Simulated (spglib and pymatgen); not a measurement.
## Rb₂PrCl₅: one structure

An unreduced description of a crystal follows.

```xyz
32
Lattice="-6.8077 16.2515 -3.4443 10.9018 -11.4867 -1.8924 -3.3273 5.5568 -10.3230" Properties=species:S:1:pos:R:3 pbc="T T T"
Cl    -3.6042    13.2238   -12.3992
Cl     2.2596     0.0774    -3.7078
Cl     0.3042     3.5477   -11.6742
Cl     0.7832     5.8626    -8.6704
Cl    -3.8205    12.9051    -8.7788
Cl     2.1664     3.1379    -6.4321
Cl    -7.6143    17.7666   -10.4390
Cl     6.9200    -3.7970    -3.1807
Cl    -8.9862    19.8531   -12.7956
Cl    -1.7506     4.6202    -1.7477
Cl    -1.5342     4.9389    -5.3681
Cl    -1.3730    10.1543   -12.8586
Cl    -0.7329     9.7134    -9.1514
Cl     6.2800    -3.3561    -6.8879
Cl    -5.8288    16.7425   -13.2592
Cl    -4.1416     9.4293    -8.8530
Cl     3.3806     3.2194    -9.6072
Cl    -2.8532     6.6583   -11.2107
Cl    -1.2131     8.4147    -5.2939
Cl     4.7639     0.4947    -7.3689
Pr     0.6002     3.0880    -8.8388
Pr    -2.5895     6.7483    -3.5100
Pr    -2.7652    11.0957   -10.6369
Pr    -5.9550    14.7560    -5.3080
Rb     5.2231    -1.1469    -4.3719
Rb     0.3239     7.5042   -11.6673
Rb    -5.2050    15.4910   -10.2487
Rb    -0.1498     2.3530    -3.8981
Rb     4.1105    -0.0615   -10.6223
Rb     1.4366     6.4188    -5.4169
Rb    -2.9904    11.0196    -6.1761
Rb    -2.3643     6.8244    -7.9707
```

Question: Determine the space group and list the independent atoms.

Answer: Orthorhombic, point group mmm, Pearson symbol oP32; the primitive cell holds 32 atoms. Sites, in one of the equivalent choices of origin:

Space group Pnma (No. 62); a = 13.184 Å, b = 8.976 Å, c = 8.243 Å, α = 90.00°, β = 90.00°, γ = 90.00°

```csv
atom,site,symmetry,x,y,z
Rb,8d,1,0.1709,0.0061,0.9422
Pr,4c,.m.,0.0055,0.2500,0.4270
Cl,8d,1,0.0725,0.5427,0.3359
Cl,4c,.m.,0.1793,0.2500,0.6194
Cl,4c,.m.,0.0099,0.2500,0.0871
Cl,4c,.m.,0.2995,0.2500,0.1556
```

The structure is the DFT-relaxed one (GGA, GGA+U or r2SCAN) of Materials Project entry mp-28275. Analysis: spglib and pymatgen, 0.01 Å.
